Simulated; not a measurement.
Li (bcc), cell Li128, started from the crystal [in the run: it stayed crystalline; mean temperature 294 K (target 300 K)]; MD at a mean temperature of 294 K and a mean pressure of 0.0 GPa, 1.5 ps sampled (in preparation the cell's shape was held), k-points: one point, (1/4, 1/4, 1/4), no spin polarisation or spin-orbit coupling.

Prepared at the same level. The single k-point off the zone centre breaks the cell's symmetry and adds a spurious shear stress. Nuclei are classical, so zero-point motion is missing. On the run's last frame a denser k-mesh moved the forces by 0.006 eV/Å rms, the static pressure by -0.02 GPa and the free energy by -2 meV/atom, which is about how far such values are converged. Warnings of the run: stress scf threshold loose, symmetry auto disabled.

Task: What is the computed volume per atom; coordination of Li (bonds up to Li-Li 4.22 Å); Li-Li-Li angle; density; first peak of g(r) (PBE run with an electronic-structure code)?

Result: 
| Property | Result |
|---|---|
| volume per atom | 21.1 Å³ |
| coordination of Li (bonds up to Li-Li 4.22 Å) | 14.01 (14-fold 84 %, 15-fold 8 %, 13-fold 7 %) |
| Li-Li-Li angle | mean 96°, spread 35°, most frequent near 56° |
| density | 0.55 g/cm³ |
| first peak of g(r) | 3.03 Å, height 3.3 |
